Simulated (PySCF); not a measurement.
Sn(H)2(Cl)(OEt) (C₂H₇ClOSn), SMILES CC[O][SnH2][Cl].

The structure is a stationary point at B3LYP-D3(BJ)/def2-SVP. The def2 effective core potentials stand for the cores of Sn; spin–orbit coupling is left out. The values are those of a single conformer.

Two levels are set side by side: TDDFT-PBE/def2-SVPD (PySCF) and TDDFT-PBE0/def2-SVPD (PySCF). Vertical, same geometry. The lowest singlet is HOMO→LUMO 98 % with PBE and HOMO→LUMO 88 % with the other functional; states are paired by order. Differences are taken from unrounded values.

```json
[
 {"quantity": "lowest singlet excitation (eV)", "TDDFT-PBE0": "5.36", "TDDFT-PBE": "4.35", "TDDFT-PBE minus TDDFT-PBE0": "-1.00"},
 {"quantity": "lowest triplet excitation (TDA) (eV)", "TDDFT-PBE0": "4.96", "TDDFT-PBE": "4.11", "TDDFT-PBE minus TDDFT-PBE0": "-0.86"},
 {"quantity": "first bright state (f over 0.05) (eV)", "TDDFT-PBE0": "6.81", "TDDFT-PBE": "6.01", "TDDFT-PBE minus TDDFT-PBE0": "-0.80"},
 {"quantity": "its oscillator strength", "TDDFT-PBE0": "0.12", "TDDFT-PBE": "0.09", "TDDFT-PBE minus TDDFT-PBE0": "-0.03"}
]
```

A lower first singlet is the usual sign of a functional without exact exchange. Differences between two approximate levels are no errors against the true value.

Rough cost on one machine, each run with all the roots and properties that it gave: TDDFT-PBE0 against TDDFT-PBE about 4 times.
